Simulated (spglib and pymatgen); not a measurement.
La(SiIr)$_{2}$: a form to analyse

A powder of La(SiIr)2 is tetragonal.

Simulated powder pattern, Cu Kα1, λ = 1.54056 Å (kinematic, ideal powder, no thermal factors, no anomalous dispersion; the 18 strongest lines at most, above 1 %, up to 2θ = 90°):

```tsv
2θ (°)	I/Imax (%)
26.84	34
27.74	33
31.35	84
34.39	67
35.11	100
42.96	74
47.59	32
50.67	24
51.38	24
51.90	13
56.14	33
62.37	25
64.21	16
68.55	19
71.47	17
73.63	24
76.47	13
82.06	14
```

Q: Index the lines and give the lattice centring and cell parameters.

A: Centring P, a = b = 4.208 Å, c = 9.957 Å, α = β = γ = 90.00°. Lines: 26.84° (003), 27.74° (102), 31.35° (111), 34.39° (103), 35.11° (112), 42.96° (200), 47.59° (114), 50.67° (105), 51.38° (203), 51.90° (212), 56.14° (213), 62.37° (220), 64.21° (116), 68.55° (215), 71.47° (311), 73.63° (312), 76.47° (008)+(216), 82.06° (314). The structure behind the pattern has space group P4/nmm, origin choice 1 (No. 129); the lines alone need not fix it.

Coordinates from mp-10152 of the Materials Project (computed, not measured). Worked out with spglib and pymatgen to 0.01 Å.
